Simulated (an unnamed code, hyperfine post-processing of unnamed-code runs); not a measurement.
# From spin density to shift: 7Li in LiMnSi2O6

A spin-polarised calculation (DFT, PBEsol+U, plane-wave PAW, default files (PAW set soft_2), collinear spin, scalar-relativistic; the unnamed code) with all Mn moments parallel (S = 2 each) puts a spin density ρ↑ − ρ↓ of 0.02454 e/Å³, counted along the moments, at one Li nucleus (2 Mn through links of 91 to 93° (4)). Take g = 2, spin-only moments and Θ = 0 K (a pure Curie law); γ/2π of 7Li is 16.5483 MHz/T.

**Task.** Find the contact field, the hyperfine constant and the contact shift at 320 K and 360 K, supposing that the crystal is a paramagnet with these local moments at both.

1. A spin density ρ_s carries a moment density μB ρ_s, and the contact field is B_c = (2μ₀/3) μB ρ_s. For 1 e/Å³ that is 7.769 T, so B_c = 0.1907 T.

2. With H = A S·I summed over the ions, A = γB_c/(2πS) = 16.5483 × 0.1907 / 2 = 1.58 MHz.

3. In a field B0 the paramagnet reaches only a fraction of saturation, M/M_sat = g μB (S + 1) B0 / [3 k_B (T − Θ)]. At 320 K this is 4.1982e-03 per tesla, or 1.97 % at 4.7 T.

4. The shift is that fraction of B_c over B0, so B0 drops out: δ = 0.1907 × 4.1982e-03 × 10⁶ = 801 ppm at 320 K.

5. At 360 K it scales by (320 − Θ)/(360 − Θ) = 0.889, to 712 ppm.

6. The sign says that the spin at the nucleus is parallel to the Mn moments, as where half-filled orbitals delocalise onto the site. Over this level and the 2 others of the session's ladder with the same moment and an open gap (any hybrids aside), the field runs from 0.191 to 0.238 T. Orbital and pseudocontact parts are not included.

Measured cost of this study's runs, whether or not they are used above (unnamed code, LiMnSi2O6, 20 atoms, cutoff 420 eV), all on 4 threads of Arm Neoverse V1, shared host:

| run | level | k-mesh | runs | wall time |
| --- | --- | --- | --- | --- |
| relaxation of atoms and fields at the nuclei | PBEsol+U, spin-polarised | 4×3×3 | 1 | 1.8 min |
| SCF and fields at the nuclei | PBEsol+U, spin-polarised | 5×4×4 | 3 | 51 to 81 s each |
| SCF and fields at the nuclei | PBEsol, spin-polarised | 5×4×4 | 1 | 50 s |

[Hosts, paths, dates, database ids (printed as entryN), source tags and the programs' standing remarks are cut or masked in the printed files.]
